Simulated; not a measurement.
# Variants of one calculation on a (110) slab of ZnO (cut from a parent of space group no. 186; 20 atoms in the cell)

```
ZnO
1.0
    5.22206     0.00000     0.00000
    0.00000     5.60725     0.00000
    0.00000     0.00000    22.47470
Zn O
10 10
Direct
  0.49605   0.08654   0.35663
  0.99937   0.75316   0.35509
  0.48112   0.57544   0.42805
  0.99826   0.24548   0.42627
  0.50419   0.07587   0.50083
  0.00114   0.74714   0.50066
  0.50030   0.59130   0.57503
  0.00266   0.24908   0.57435
  0.50972   0.08099   0.64536
  0.99469   0.74645   0.64531
  0.13302   0.07814   0.35724
  0.62364   0.75276   0.35194
  0.12387   0.58911   0.42531
  0.62174   0.24170   0.42713
  0.12143   0.08191   0.49643
  0.61638   0.75047   0.50315
  0.12156   0.58032   0.56902
  0.61985   0.26201   0.57387
  0.11575   0.09027   0.64261
  0.61217   0.75519   0.64574
```

Base run A: PBE, PAW files, self-consistent single point.

Its settings: kpoints.mp_grid.grid = 3 2 1; hamiltonian.xc = pbe; hamiltonian.pseudopotentials = {kind: paw} (the program's default PAW files); scf.occupations.method = gaussian; scf.occupations.width = 0.02 Ry.

The starting cell comes from a database of computed structures (which also holds hypothetical and non-ambient phases and stackings), without a prior relaxation at this level. The slab is cut from that crystal, and its faces are unrelaxed. Its atoms were displaced at random. Spin polarisation is off, though cut faces can carry moments. In the base run, forces exceed 1 eV/Å.

ΔF is the free energy per atom less that of run A. A dash stands where there is no value to compare (another energy zero or no entropy term, no result, no spin, no clean gap, or a mesh too coarse for one). Total energies depend on the potentials, the functional and any Hubbard or dispersion term, so they are compared only between runs that share all of them.

Run A gave: largest force (eV/Å) 2.076; k-points 4.

Runs:
- B: scf.occupations.method: gaussian → cold; scf.occupations.width: 0.02 Ry → 0.022 Ry; width narrowed by the program to 0.0881 eV
- C: scf.convergence.dr2_threshold: default (1e-07 eV) → 1e-12 eV
- D: kpoints.mp_grid.grid: 3 2 1 → 3 3 1
- E: hamiltonian.xc: pbe → rpbe [RPBE]
- F: scf.mixing.preconditioner: default (the program chose LDOS) → kerker; scf.mixing.q_tf: default → 0.5
- G: scf.mixing.algorithm: default (the program chose MSR1) → anderson; scf.mixing.beta: default → 0.02

**Question.** What does run E change against A?

**Answer.** The largest force goes from 2.076 to 2.174 eV/Å.

```json
[
 {"run": "A", "ΔF (meV/atom)": "0.00", "largest force (eV/Å)": "2.076", "k-points": "4"},
 {"run": "B", "ΔF (meV/atom)": "0.08", "largest force (eV/Å)": "2.082", "k-points": "4"},
 {"run": "C", "ΔF (meV/atom)": "0.00", "largest force (eV/Å)": "2.076", "k-points": "4"},
 {"run": "D", "ΔF (meV/atom)": "-1.82", "largest force (eV/Å)": "2.065", "k-points": "5"},
 {"run": "E", "ΔF (meV/atom)": "–", "largest force (eV/Å)": "2.174", "k-points": "4"},
 {"run": "F", "ΔF (meV/atom)": "0.00", "largest force (eV/Å)": "2.076", "k-points": "4"},
 {"run": "G", "ΔF (meV/atom)": "0.00", "largest force (eV/Å)": "2.076", "k-points": "4"}
]
```

Keys are those of the program.
